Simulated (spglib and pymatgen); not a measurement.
```cif
data_H16F20Mn4O8V4
_chemical_formula_sum 'Mn4 V4 H16 O8 F20'
_space_group_name_H-M_alt 'Imma'
_space_group_IT_number 74
_space_group_name_Hall '-I 2b 2'
_cell_length_a 7.78184
_cell_length_b 11.12473
_cell_length_c 6.63685
_cell_angle_alpha 90.000
_cell_angle_beta 90.000
_cell_angle_gamma 90.000
loop_
_atom_site_label
_atom_site_type_symbol
_atom_site_symmetry_multiplicity
_atom_site_Wyckoff_symbol
_atom_site_fract_x
_atom_site_fract_y
_atom_site_fract_z
_atom_site_occupancy
Mn1 Mn 4 b 0.00000 0.00000 0.50000 1
V1 V 4 c 0.25000 0.25000 0.25000 1
H1 H 16 j 0.10120 0.59200 0.11620 1
O1 O 8 h 0.00000 0.57060 0.19700 1
F1 F 4 e 0.00000 0.25000 0.17850 1
F2 F 16 j 0.28740 0.12460 0.04720 1
```

**Question.** How many optical modes are there at Γ, of which symmetry, and which show in IR and Raman spectra?

**Answer.** Point group mmm, 26 atoms in the primitive cell, 78 modes. Γ = 9Ag + 7B1g + 8B2g + 9B3g + 9Au + 13B1u + 12B2u + 11B3u. Acoustic: B1u + B2u + B3u. IR active: 12B1u + 11B2u + 10B3u. Raman active: 9Ag + 7B1g + 8B2g + 9B3g. Silent: 9Au. (Labels as in phonopy's character tables, standard setting.)

Structure: Materials Project mp-505254, relaxed with DFT. Worked out with spglib and pymatgen to 0.01 Å.
